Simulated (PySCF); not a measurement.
Gas-phase reaction: 2 SnF₃ + SnH₂F₂ ⇌ 2 SnF₄ + SnH₂

Method: PySCF energies plus ideal-gas RRHO corrections (1 bar). † marks an energy on the PBE0/def2-TZVP geometry and frequencies; other levels use their own. MP2 and CCSD(T) freeze the core. Open shells (unrestricted): SnF₃ (multiplicity 2); the rest are closed-shell singlets. Sn: scalar-relativistic def2 core potential, no spin-orbit coupling. SnF₃, SnH₂F₂, SnH₂: computed as isolated molecules; such fragments, hydroxides, amides, oligomers or adducts are transient or little studied in the gas. MP2 isn't extrapolated to the basis-set limit. CCSD(T) isn't extrapolated to the basis-set limit.

| level | ΔH°(298 K), kJ |
|---|---|
| BLYP/def2-TZVP† | 22 |
| CCSD(T)/def2-SVP† | -42 |
| CCSD(T)/def2-TZVPP† | -40 |
| M06-2X/def2-TZVP† | … |
| MP2/def2-TZVPP† | … |
| PBE/def2-TZVP† | 18 |
| PBE0/def2-SVP† | … |
| PBE0/def2-TZVP | … |
| LDA/def2-TZVP† | 14 |

### Question
Complete the blanks.

### Answer

- M06-2X/def2-TZVP†, ΔH°(298 K), kJ: 7
- MP2/def2-TZVPP†, ΔH°(298 K), kJ: -37
- PBE0/def2-SVP†, ΔH°(298 K), kJ: 6
- PBE0/def2-TZVP, ΔH°(298 K), kJ: 0
